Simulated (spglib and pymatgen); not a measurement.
Space group P6₃/mcm (No. 193); a = 8.8223 Å, b = 8.8223 Å, c = 5.9561 Å, α = 90.00°, β = 90.00°, γ = 120.00°

| atom | site | symmetry | x | y | z |
|---|---|---|---|---|---|
| Zr | 4d | 3.2 | 0.3333 | 0.6667 | 0.0000 |
| Zr | 6g | m2m | 0.2662 | 0.2662 | 0.2500 |
| Al | 2b | -3.m | 0.0000 | 0.0000 | 0.0000 |
| Pb | 6g | m2m | 0.6135 | 0.6135 | 0.2500 |

Question: Generate every atomic position in the conventional cell.

Answer: 18 atoms, in fractional coordinates:

```tsv
atom	x	y	z
Zr	0.3333	0.6667	0.0000
Zr	0.3333	0.6667	0.5000
Zr	0.6667	0.3333	0.0000
Zr	0.6667	0.3333	0.5000
Zr	0.0000	0.2662	0.7500
Zr	0.0000	0.7338	0.2500
Zr	0.2662	0.0000	0.7500
Zr	0.2662	0.2662	0.2500
Zr	0.7338	0.0000	0.2500
Zr	0.7338	0.7338	0.7500
Al	0.0000	0.0000	0.0000
Al	0.0000	0.0000	0.5000
Pb	0.0000	0.3865	0.2500
Pb	0.0000	0.6135	0.7500
Pb	0.3865	0.0000	0.2500
Pb	0.3865	0.3865	0.7500
Pb	0.6135	0.0000	0.7500
Pb	0.6135	0.6135	0.2500
```

Coordinates from mp-1106219 of the Materials Project (computed, not measured). Worked out with spglib and pymatgen to 0.01 Å.
